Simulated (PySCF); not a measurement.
Gas-phase reaction: Ga(CH3)2Cl + C4H8 (cis-2-butene) + Cl → GaCl2 + 2 C3H7 (n-propyl)

Energies from PySCF, thermal terms from the rigid-rotor harmonic-oscillator model, ideal gas at 1 bar. S°(298 K) at PBE0/def2-TZVP differs from the NASA 1993 table for C4H8 (cis-2-butene) (-6 J/mol/K); whether the harmonic model or the table's entry is off was not settled. † marks an energy on the PBE0/def2-TZVP geometry and frequencies; other levels use their own. CCSD(T) freezes the core. 6-31G* has spherical d functions here. Open shells (unrestricted): Cl (multiplicity 2, electronic degeneracy 6), GaCl2 (multiplicity 2), C3H7 (n-propyl) (multiplicity 2); the rest are closed-shell singlets. Spin-orbit splitting is ignored; it lowers the true energy and changes the entropy of Cl. B3LYP is the form with VWN-RPA correlation. Ga: all electrons, no relativistic terms. No R ln 2 is added for the mirror-image form of C3H7 (n-propyl). Methyl groups turn as free rotors in Ga(CH3)2Cl. Ga(CH3)2Cl, GaCl2: computed as isolated molecules; such fragments, hydroxides, amides, oligomers or adducts are transient or little studied in the gas. CCSD(T) isn't extrapolated to the basis-set limit. The harmonic model lacks anharmonicity and excited electronic states, which grow with temperature; levels with a mode under 35 cm⁻¹ are left out. Internal rotation in C4H8 (cis-2-butene), C3H7 (n-propyl) is treated as a harmonic vibration of one conformer, which makes the entropy rough. Soft modes under 120 cm⁻¹ make the harmonic entropy rough for GaCl2.

| level | ΔE electronic, kJ | ΔH°(298 K), kJ | ΔS°(298 K), J/K | ΔG°(1800 K), kJ |
|---|---|---|---|---|
| B3LYP/def2-TZVP† | 94 | 90 | 60 | -14 |
| BLYP/def2-TZVP† | 95 | 91 | 60 | -13 |
| CCSD(T)/def2-SVP† | 117 | 113 | 60 | 9 |
| HF/6-31G* | 30 | 25 | 53 | -70 |
| M06-2X/def2-TZVP† | 101 | 96 | 60 | -8 |
| PBE/def2-SVP | 84 | 79 | 59 | -22 |
| PBE0/def2-TZVP | 83 | 78 | 60 | -26 |
| LDA/def2-TZVP† | 112 | 107 | 60 | 3 |
| ωB97M-V/def2-TZVP† | 113 | 109 | 60 | 5 |
| ωB97X-V/def2-TZVP† | 113 | 109 | 60 | 5 |
ΔH° is lowest at HF/6-31G* and highest at CCSD(T)/def2-SVP†. No reference value is set beside these.
